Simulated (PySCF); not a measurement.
Gas-phase reaction: Ge₂H₆ + 4 C₃H₆ (propylene) ⇌ 2 Ge(CH₃)₄ + C₄H₆ (butadiene)

Computed with PySCF and rigid-rotor harmonic-oscillator thermochemistry at 1 bar. † marks an energy on the PBE0/def2-TZVP geometry and frequencies; other levels use their own. MP2 and CCSD(T) freeze the core. 6-31G* has spherical d functions here. All species are closed-shell singlets. B3LYP is the form with VWN-RPA correlation. Ge: all electrons, no relativistic terms. MP2 isn't extrapolated to the basis-set limit. CCSD(T) isn't extrapolated to the basis-set limit.

| level | ΔH°(298 K), kJ |
|---|---|
| B3LYP/6-31G* | -264 |
| B3LYP/def2-TZVP† | (withheld) |
| BLYP/def2-TZVP† | (withheld) |
| CCSD(T)/def2-SVP† | -276 |
| MP2/def2-SVP† | -324 |
| MP2/def2-TZVPP† | (withheld) |
| PBE/def2-SVP | (withheld) |
| PBE0/def2-SVP† | -319 |
| r2SCAN/def2-TZVP† | -345 |
| LDA/def2-TZVP† | -366 |

Question: Fill in the missing entries.

Answer: 
- B3LYP/def2-TZVP†, ΔH°(298 K), kJ: -277
- BLYP/def2-TZVP†, ΔH°(298 K), kJ: -249
- MP2/def2-TZVPP†, ΔH°(298 K), kJ: -405
- PBE/def2-SVP, ΔH°(298 K), kJ: -294
